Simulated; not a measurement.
System: BeF, net charge 1, singlet state. 
Structure (B3LYP-D3(BJ)/def2-TZVP minimum search):
```xyz
2

Be     0.0000     0.0000    -0.9158
F      0.0000     0.0000     0.4070
```
Charge +1, spin multiplicity 1.

Property: vertical electron affinity (to the doublet state of charge +0; a negative value means that the extra electron is unbound and the number depends on the basis; each state is the SCF solution reached for its spin), in eV. Valence correlation only, unless marked. Open shells are spin-unrestricted. Spin-orbit coupling is left out. Non-relativistic. CBS marks a two-point X^-3 extrapolation of the correlation energy; Hartree-Fock from the larger set.

| level | program | vertical electron affinity (eV) |
|---|---|---|
| B3LYP/def2-TZVPD | unnamed code | … |
| CCSD/def2-QZVPPD | unnamed code | 8.94 |
| CCSD(T)/CBS(def2-TZVPPD,def2-QZVPPD) | unnamed code | … |

**Question.** What belongs in the gaps?

**Answer.** 
- B3LYP/def2-TZVPD, vertical electron affinity (eV): 9.20
- CCSD(T)/CBS(def2-TZVPPD,def2-QZVPPD), vertical electron affinity (eV): 8.95
